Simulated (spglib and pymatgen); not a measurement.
```cif
data_Ga8Hf2V4
_chemical_formula_sum 'Hf2 V4 Ga8'
_space_group_name_H-M_alt 'I4/mmm'
_space_group_IT_number 139
_space_group_name_Hall '-I 4 2'
_cell_length_a 6.40093
_cell_length_b 6.40093
_cell_length_c 5.15088
_cell_angle_alpha 90.000
_cell_angle_beta 90.000
_cell_angle_gamma 90.000
loop_
_atom_site_label
_atom_site_type_symbol
_atom_site_symmetry_multiplicity
_atom_site_Wyckoff_symbol
_atom_site_fract_x
_atom_site_fract_y
_atom_site_fract_z
_atom_site_occupancy
Hf1 Hf 2 a 0.00000 0.00000 0.00000 1
V1 V 4 d 0.00000 0.50000 0.25000 1
Ga1 Ga 8 h 0.30288 0.30288 0.00000 1
```

**Question.** Do the factor-group analysis of the Γ-point phonons.

**Answer.** Point group 4/mmm, 7 atoms in the primitive cell, 21 modes. Γ = A1g + A2g + 2B1g + B2g + 2Eg + 3A2u + B1u + 4Eu. Acoustic: A2u + Eu. IR active: 2A2u + 3Eu. Raman active: A1g + 2B1g + B2g + 2Eg. Silent: A2g + B1u. (Labels as in phonopy's character tables, standard setting.)

Coordinates from mp-1025167 of the Materials Project (computed, not measured). By spglib and pymatgen, symprec 0.01 Å.
